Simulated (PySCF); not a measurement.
Gas-phase reaction: 5 C2F5 + 3 CH3 → 5 C2HF5 + C3H4 (cyclic)

Computed with PySCF and rigid-rotor harmonic-oscillator thermochemistry at 1 bar. † marks an energy on the PBE0/def2-TZVP geometry and frequencies; other levels use their own. MP2 freezes the core. 6-31G* has spherical d functions here. Open shells (unrestricted): C2F5 (multiplicity 2), CH3 (multiplicity 2); the rest are closed-shell singlets. B3LYP is the form with VWN-RPA correlation. C2F5: computed as isolated molecules; such fragments, hydroxides, amides, oligomers or adducts are transient or little studied in the gas. MP2 isn't extrapolated to the basis-set limit; its ΔH°(298 K) is -1242.7 kJ in def2-SVP and -1276.3 kJ in def2-TZVPP. The harmonic model lacks anharmonicity and excited electronic states, which grow with temperature; levels with a mode under 35 cm⁻¹ are left out. Internal rotation in C2F5, C2HF5 is treated as a harmonic vibration of one conformer, which makes the entropy rough.

```
level               ΔE electronic, kJ  ΔH°(298 K), kJ  ΔS°(298 K), J/K  ΔG°(1600 K), kJ
------------------  -----------------  --------------  ---------------  ---------------
B3LYP/6-31G*                    -1188           -1122             -384             -471
BLYP/def2-TZVP†                 -1145           -1080             -378             -442
HF/6-31G*                        -862            -781             -394             -106
HF/def2-TZVP†                    -835            -770             -378             -132
MP2/def2-TZVPP†                 -1341           -1276             -378             -639
PBE/def2-SVP                    -1220           -1158             -381             -517
PBE/def2-TZVP†                  -1200           -1135             -378             -498
r2SCAN/def2-TZVP†               -1118           -1053             -378             -416
ωB97M-V/def2-TZVP†              -1291           -1227             -378             -589
ωB97X-V/def2-TZVP†              -1269           -1204             -378             -567
```
ΔH° is lowest at MP2/def2-TZVPP† and highest at HF/def2-TZVP†. No reference value is set beside these.
